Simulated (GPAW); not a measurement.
# How SbTePd2 absorbs and reflects light

Aim: the dielectric function of SbTePd2, and the optical constants that follow from it.

Method: DFT, revPBE, plane-wave PAW (GPAW data sets), scalar-relativistic, RPA, optical limit, in GPAW 26.7.0.

**1. The structure**

It takes space group P-6m2 (No. 187, hexagonal). Conventional cell: a = 4.155 Å, b = 4.155 Å, c = 5.700 Å, α = 90.00°, β = 90.00°, γ = 120.00°. Te has 6 Pd at 2.81 Å nearest. Nearest to Sb lie 6 Pd at 2.77 Å. Nearest to Pd lie 3 Sb at 2.77 Å and 2 Pd at 2.78 to 2.92 Å and 3 Te at 2.81 Å. Farther neighbours and most contacts between anions are not listed.

Structure file:

```cif
data_structure
_symmetry_space_group_name_H-M 'P 1'
_symmetry_Int_Tables_number 1
_cell_length_a 4.1549
_cell_length_b 4.1549
_cell_length_c 5.7004
_cell_angle_alpha 90.000
_cell_angle_beta 90.000
_cell_angle_gamma 120.000
_cell_volume 85.22
loop_
_atom_site_label
_atom_site_type_symbol
_atom_site_fract_x
_atom_site_fract_y
_atom_site_fract_z
_atom_site_occupancy
Te1 Te 0.66667 0.33333 0.00000 1
Sb2 Sb 0.00000 0.00000 0.50000 1
Pd3 Pd 0.33333 0.66667 0.74369 1
Pd4 Pd 0.33333 0.66667 0.25631 1
```

**2. Ground state**

First the ground state: is it a metal or has it a gap?

This step: DFT, revPBE, plane-wave PAW (GPAW data sets), scalar-relativistic, ground state (GPAW 26.7.0).

File gs.py:

```python
from ase import Atoms
from ase.dft.bandgap import bandgap
from gpaw import GPAW, PW, FermiDirac

atoms = Atoms(['Te', 'Sb', 'Pd', 'Pd'],
              cell=[[4.154875010907, 0.000000000029, 0.000000000000],
                    [-2.077437505478, 3.598227308980, 0.000000000000],
                    [0.000000000000, 0.000000000000, 5.700438180000]],
              scaled_positions=[[0.666666666667, 0.333333333333, 0.000000000000],
                                [0.000000000000, 0.000000000000, 0.500000000000],
                                [0.333333333333, 0.666666666667, 0.743688350000],
                                [0.333333333333, 0.666666666667, 0.256311650000]],
              pbc=[True, True, True])
atoms.calc = GPAW(mode=PW(500), xc='revPBE', kpts={'size': (6, 6, 4), 'gamma': True},
                  occupations=FermiDirac(0.05), maxiter=150, txt='gs.txt')
print('energy (eV)', atoms.get_potential_energy())
print('Fermi level (eV)', atoms.calc.get_fermi_level())
print('valence electrons', atoms.calc.get_number_of_electrons())
print('gap (eV)', bandgap(atoms.calc, output=None)[0])
print('direct gap (eV)', bandgap(atoms.calc, direct=True, output=None)[0])
atoms.calc.write('gs.gpw')
```

On the command line:

```sh
> OMP_NUM_THREADS=1 python gs.py
```

Numbers of over 12 decimals in the logs are rounded to 6 here.

The program printed:

```text
__  _  _
 | _ |_)|_||  |
 |__||  | ||/\| - 26.7.0

Versions:
  Python: 3.12.14
  ASE:    3.29.0
  Numpy:  2.5.5
  Scipy:  1.18.1
  Libxc:  7.0.0

Input parameters:
  mode=PW(ecut=500.0),
  kpts=MonkhorstPack(size=(6, 6, 4), gamma=True),
  maxiter=150,
  occupations=Occupations(name='fermi-dirac', width=0.05, fixmagmom=False),
  xc=XC(name='revPBE')

Diagonalizing LCAO Hamiltonian
Converting LCAO to pw mode

         Pd

       SbPd

             Te

Atoms  # Å, Bohr magnetons
|   | symbol |         x |        y |        z |    initial magnetic moments |
| 0 |     Te |  2.077438 | 1.199409 | 0.000000 | ( 0.0000,  0.0000,  0.0000) |
| 1 |     Sb |  0.000000 | 0.000000 | 2.850219 | ( 0.0000,  0.0000,  0.0000) |
| 2 |     Pd | -0.000000 | 2.398818 | 4.239349 | ( 0.0000,  0.0000,  0.0000) |
| 3 |     Pd | -0.000000 | 2.398818 | 1.461089 | ( 0.0000,  0.0000,  0.0000) |

Unit cell  # Å
| periodic |         x |        y |        z |  lengths |     angles |
|      yes |  4.154875 | 0.000000 | 0.000000 | 4.154875 |  90.000000 |
|      yes | -2.077438 | 3.598227 | 0.000000 | 4.154875 |  90.000000 |
|      yes |  0.000000 | 0.000000 | 5.700438 | 5.700438 | 120.000000 |

Number of symmetries: 12
Symmetry operations  # r_c * U_cc + t_c -> r_c
|    | kind |            matrix            |
|  0 |  σ   |  1, 1, 0,  0,-1, 0,  0, 0, 1 |
|  1 |  C2  |  1, 1, 0,  0,-1, 0,  0, 0,-1 |
|  2 |  E   |  1, 0, 0,  0, 1, 0,  0, 0, 1 |
|  3 |  σ   |  1, 0, 0,  0, 1, 0,  0, 0,-1 |
|  4 |  C3  |  0, 1, 0, -1,-1, 0,  0, 0, 1 |
|  5 |  S3  |  0, 1, 0, -1,-1, 0,  0, 0,-1 |
|  6 |  σ   |  0,-1, 0, -1, 0, 0,  0, 0, 1 |
|  7 |  C2  |  0,-1, 0, -1, 0, 0,  0, 0,-1 |
|  8 |  σ   | -1, 0, 0,  1, 1, 0,  0, 0, 1 |
|  9 |  C2  | -1, 0, 0,  1, 1, 0,  0, 0,-1 |
| 10 |  C3  | -1,-1, 0,  1, 0, 0,  0, 0, 1 |
| 11 |  S3  | -1,-1, 0,  1, 0, 0,  0, 0,-1 |

BZ-sampling:
  Number of BZ points: 144
  Number of IBZ points: 21

  Monkhorst-Pack size: [6, 6, 4]
  Monkhorst-Pack shift: [0.083333, 0.083333, 0.125]

K-points  # in reciprocal-cell coordinates
|     |                                coordinates |     weight |
|   0 | (  0.00000000,   0.00000000,   0.00000000) | 0.00694444 |
|   1 | (  0.00000000,   0.00000000,   0.25000000) | 0.01388889 |
|   2 | (  0.00000000,   0.00000000,   0.50000000) | 0.00694444 |
|   3 | (  0.16666667,   0.00000000,   0.00000000) | 0.04166667 |
|   4 | (  0.16666667,   0.00000000,   0.25000000) | 0.08333333 |
|   5 | (  0.16666667,   0.00000000,   0.50000000) | 0.04166667 |
|   6 | (  0.33333333,  -0.16666667,   0.00000000) | 0.04166667 |
|   7 | (  0.33333333,  -0.16666667,   0.25000000) | 0.08333333 |
|   8 | (  0.33333333,  -0.16666667,   0.50000000) | 0.04166667 |
|   9 | (  0.33333333,   0.00000000,   0.00000000) | 0.04166667 |
| ... |                                            |            |
|  20 | (  0.50000000,   0.50000000,   0.50000000) | 0.02083333 |

Plane wave coefficients: 2180
Cutoff: 500.0 eV

Spin-components: 1 (collinear spins)
Bands:           36
Projectors:      23
Spin-degeneracy: 2
Datatype:        complex128

Parallelization:
  kpt:    1
  domain: 1
  band:   1

Density:
  Valence electrons: 53.0
  Components: 1
  Grid points: [24 24 30]
  Charge: 0.0  # |e|

Potential:
  Grid points: [24 24 30]

species:
  Te:
    name:    Tellurium
    id:
    Z:       52.0
    valence: 6
    core:    46
    charge:  0.0  # [|e|]
    compensation charges:
      type: gauss
      rc: 0.36  # [Å]
      lmax: 2
    cutoffs:
      filter: 2.09  # [Å]
      core: 3.17  # [Å]
    projectors
    | kind |    occ | energy [eV] | rcut [Å] |
    |   5s |  2.000 |     -15.027 |    1.180 |
    |   5p |  4.000 |      -5.913 |    1.196 |
    |    s |        |      12.185 |    1.180 |
    |    p |        |      21.299 |    1.196 |
    |    d |        |       0.000 |    1.238 |

    Using partial waves for Te as LCAO basis

  Sb:
    name:    Antimony
    id:
    Z:       51.0
    valence: 15
    core:    36
    charge:  0.0  # [|e|]
    compensation charges:
      type: gauss
      rc: 0.36  # [Å]
      lmax: 2
    cutoffs:
      filter: 2.23  # [Å]
      core: 2.23  # [Å]
    projectors
    | kind |    occ | energy [eV] | rcut [Å] |
    |   5s |  2.000 |     -12.751 |    1.154 |
    |   5p |  3.000 |      -4.783 |    1.233 |
    |   4d | 10.000 |     -33.492 |    1.196 |
    |    s |        |      14.460 |    1.154 |
    |    p |        |      22.428 |    1.233 |
    |    d |        |      -6.280 |    1.196 |

    Using partial waves for Sb as LCAO basis

  Pd:
    name:    Palladium
    id:
    Z:       46.0
    valence: 16
    core:    30
    charge:  0.0  # [|e|]
    compensation charges:
      type: gauss
      rc: 0.38  # [Å]
      lmax: 2
    cutoffs:
      filter: 2.38  # [Å]
      core: 2.28  # [Å]
    projectors
    | kind |    occ | energy [eV] | rcut [Å] |
    |   5s |  0.000 |      -3.197 |    1.228 |
    |   4p |  6.000 |     -51.116 |    1.360 |
    |   5p |  0.000 |      -0.334 |    1.360 |
    |   4d | 10.000 |      -3.956 |    1.228 |
    |    s |        |      24.014 |    1.228 |
    |    d |        |      23.256 |    1.228 |

    Using partial waves for Pd as LCAO basis

Reference energy: -635552.358731  # eV

eigensolver:
  PPCG
  Converge bands: occupied
  niter=2

density mixing:
  MSR1-Mixer
  Pratt-step length: 0.05
  Maximum mixing coefficient: 0.75
  Old densities: 10
  SVD Regularization: 0.005
  Good broyden scale: 1.0
  Trust region scale: 1.0
  Backstep threshold: 4.0
  History deletion threshold: 6.0
  Fourier metric: weight=20.0, sigma=0.015

occupation numbers:
  Fermi-Dirac:
    width: 0.0500  # eV

poisson solver:
  ecut: 4000.0  # eV

xc functional:
  name: revPBE with 2 nearest neighbor stencil

convergence criteria:
- Maximum [total energy] change in last 3 cyles: 0.0005 eV / valence electron
- Maximum integral of absolute [dens]ity change: 0.0001 electrons / valence electron
- Maximum integral of absolute [eigenst]ate change: 4e-08 eV^2 / valence electron
maximum number of iterations: 150

SCF iterations
|iter     |      energy | eigst |  dens |
|iter:   1||  -18.608325 | +0.66 |       |
|iter:   2||  -17.280965 | -1.20 | -1.01 |
|iter:   3||  -15.288778 | -0.56 | -1.11 |
|iter:   4||  -15.243490 | -2.11 | -1.78 |
|iter:   5||  -15.232914 | -2.71 | -1.92 |
|iter:   6||  -15.231808c| -3.52 | -2.64 |
|iter:   7||  -15.231553c| -4.36 | -3.01 |
|iter:   8||  -15.231580c| -5.30 | -3.43 |
|iter:   9||  -15.231581c| -6.65 | -4.10c|
|iter:  10||  -15.231582c| -7.73c| -4.73c|

Converged in 10 steps
SCF loop duration: 33.867 s (3.387 s/step)
Energy contributions relative to reference atoms: (reference = -635552.358731)

Energy contributions:
  Kinetic:           5.551586
  Coulomb:         -13.889136
  Zero:             -0.034420
  External:          0.000000
  Xc:               -6.853200
  Entropy:          -0.012824
  Spinorbit:         0.000000
  ----------------------------
  Free energy:     -15.237994
  Extrapolated:    -15.231582

dipole moment: (-7.531008, -12.902671, -24.264053)  # |e|*Ang

Fermi level: 8.664
Eigenvalues  # (at kpt = [0.000, 0.000, 0.000])
| band index |      eig [eV] | occ [0-2] |
|          0 |       -41.773 |     2.000 |
|        ... |               |           |
|         18 |         5.117 |     2.000 |
|         19 |         5.570 |     2.000 |
|         20 |         5.570 |     2.000 |
|         21 |         6.561 |     2.000 |
|         22 |         6.561 |     2.000 |
|         23 |         8.310 |     1.998 |
|         24 |         8.310 |     1.998 |
|         25 |         8.413 |     1.987 |
|         26 |        10.269 |     0.000 |
|         27 |        11.217 |     0.000 |
|         28 |        11.217 |     0.000 |
|         29 |        11.403 |     0.000 |
|         30 |        13.096 |     0.000 |
|         31 |        14.369 |     0.000 |
|         32 |        14.369 |     0.000 |
|         33 |        17.128 |     0.000 |
|        ... |               |           |
|         35 |        19.353 |     0.000 |

No gap
No difference between direct/indirect transitions

--- standard output ---
energy (eV) -15.231582
Fermi level (eV) 8.663712
valence electrons 53.0
gap (eV) 0.0
direct gap (eV) 0.0
```

Elapsed: 37 s, on 1 thread of Arm Neoverse V1, shared host; peak memory 0.19 GiB.

This step gave:

| Quantity | Value |
| --- | --- |
| energy | -15.23 eV |
| Fermi energy | 8.664 eV |
| electrons | 53 |

There are states at the Fermi level within the smearing, so the occupations stay smeared and the carriers get a Drude term.

**3. Bands for the response**

The response needs many more empty bands than the density does.

This step: DFT, revPBE, plane-wave PAW (GPAW data sets), scalar-relativistic, bands at fixed density (GPAW 26.7.0).

File nscf.py:

```python
from ase.dft.bandgap import bandgap
from gpaw import GPAW, FermiDirac

calc = GPAW('gs.gpw').fixed_density(kpts={'size': (10, 10, 6), 'gamma': True}, nbands=74, convergence={'bands': 68},
                                    occupations=FermiDirac(0.05), txt='nscf.txt')
print('gap (eV)', bandgap(calc, output=None)[0])
print('direct gap (eV)', bandgap(calc, direct=True, output=None)[0])
print('top band over the Fermi level (eV)', min(calc.get_eigenvalues(kpt=k)[67] for k in range(len(calc.get_ibz_k_points()))) - calc.get_fermi_level())
calc.write('full.gpw', mode='all')
```

On the command line:

```sh
> OMP_NUM_THREADS=1 python nscf.py
```

The program printed:

```text
Diagonalizing LCAO Hamiltonian
Converting LCAO to pw mode
convergence criteria:
- Maximum integral of absolute [eigenst]ate change: 4e-08 eV^2 / valence electron
maximum number of iterations: 150

SCF iterations
|iter     |      energy | eigst |  dens |
|iter:   1||             | +3.33 |       |
|iter:   2||             | +2.17 |       |
|iter:   3||             | +1.32 |       |
|iter:   4||             | +0.59 |       |
|iter:   5||             | +0.12 |       |
|iter:   6||             | -0.31 |       |
|iter:   7||             | -0.64 |       |
|iter:   8||             | -0.97 |       |
|iter:   9||             | -1.26 |       |
|iter:  10||             | -1.54 |       |
[... 36 further cycles ...]
|iter:  47||             | -6.58 |       |
|iter:  48||             | -6.72 |       |
|iter:  49||             | -6.82 |       |
|iter:  50||             | -6.96 |       |
|iter:  51||             | -7.07 |       |
|iter:  52||             | -7.20 |       |
|iter:  53||             | -7.24 |       |
|iter:  54||             | -7.33 |       |
|iter:  55||             | -7.38 |       |
|iter:  56||             | -7.48c|       |
SCF steps: 56
  __  _  _
 | _ |_)|_||  |
 |__||  | ||/\| - 26.7.0

Versions:
  Python: 3.12.14
  ASE:    3.29.0
  Numpy:  2.5.5
  Scipy:  1.18.1
  Libxc:  7.0.0

Input parameters:
  mode=PW(ecut=500.0),
  convergence={'bands': 68},
  gpts=array([24, 24, 30]),
  kpts=MonkhorstPack(size=(10, 10, 6), gamma=True),
  maxiter=150,
  nbands=74,
  occupations=Occupations(name='fermi-dirac', width=0.05, fixmagmom=False),
  parallel={},
  xc=XC(name='revPBE')

--- standard output ---
gap (eV) 0.0
direct gap (eV) 0.0
top band over the Fermi level (eV) 28.227457
```

Elapsed: 15 min, on 1 thread; peak memory 0.36 GiB.

(Part 1 of 2 ends here.)

[Machine, clock and banner lines and Python warnings are left out of the logs.]

[Logs are printed without paths, hosts, clocks, repeated set-up lines and the standing remarks that a program may print on its own settings, such as how far it seeks lower states.]

[Hosts, paths, dates, database ids (printed as entryN), source tags and the programs' standing remarks are cut or masked in the printed files.]
